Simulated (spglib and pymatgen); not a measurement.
```cif
data_Eu8S10Tb2
_chemical_formula_sum 'Tb2 Eu8 S10'
_space_group_name_H-M_alt 'I4/mmm'
_space_group_IT_number 139
_space_group_name_Hall '-I 4 2'
_cell_length_a 4.09024
_cell_length_b 4.09024
_cell_length_c 28.90943
_cell_angle_alpha 90.000
_cell_angle_beta 90.000
_cell_angle_gamma 90.000
loop_
_atom_site_label
_atom_site_type_symbol
_atom_site_symmetry_multiplicity
_atom_site_Wyckoff_symbol
_atom_site_fract_x
_atom_site_fract_y
_atom_site_fract_z
_atom_site_occupancy
Tb1 Tb 2 a 0.00000 0.00000 0.00000 1
Eu1 Eu 4 e 0.00000 0.00000 0.40057 1
Eu2 Eu 4 e 0.00000 0.00000 0.19952 1
S1 S 4 e 0.00000 0.00000 0.09635 1
S2 S 2 b 0.00000 0.00000 0.50000 1
S3 S 4 e 0.00000 0.00000 0.30016 1
```

**Question.** List the strongest reflections for Cu Kα1 radiation (λ = 1.54056 Å).

**Answer.** Simulated powder pattern, Cu Kα1, λ = 1.54056 Å (kinematic, ideal powder, no thermal factors, no anomalous dispersion; the 30 strongest lines at most, above 1 %, up to 2θ = 90°):

```csv
2θ (°),d (Å),I/Imax (%),hkl
26.67,3.339,100,(105)
30.89,2.892,86,(110)
30.91,2.891,43,(0 0 10)
44.25,2.045,31,(200)
44.26,2.045,63,(1 1 10)
52.42,1.744,34,(215)
52.44,1.743,17,(1 0 15)
54.95,1.670,33,(2 0 10)
64.37,1.446,10,(220)
64.40,1.445,4.9,(0 0 20)
70.97,1.327,6.8,(305)
70.98,1.327,14,(2 1 15)
73.10,1.293,14,(310)
73.11,1.293,14,(2 2 10)
73.13,1.293,14,(1 1 20)
81.45,1.181,21,(3 1 10)
81.47,1.180,10,(2 0 20)
87.57,1.113,8.1,(325)
87.58,1.113,4.1,(3 0 15)
87.61,1.113,4.1,(1 0 25)
```

The structure is the DFT-relaxed one (GGA, GGA+U or r2SCAN) of Materials Project entry mp-1217604. By spglib and pymatgen, symprec 0.01 Å.
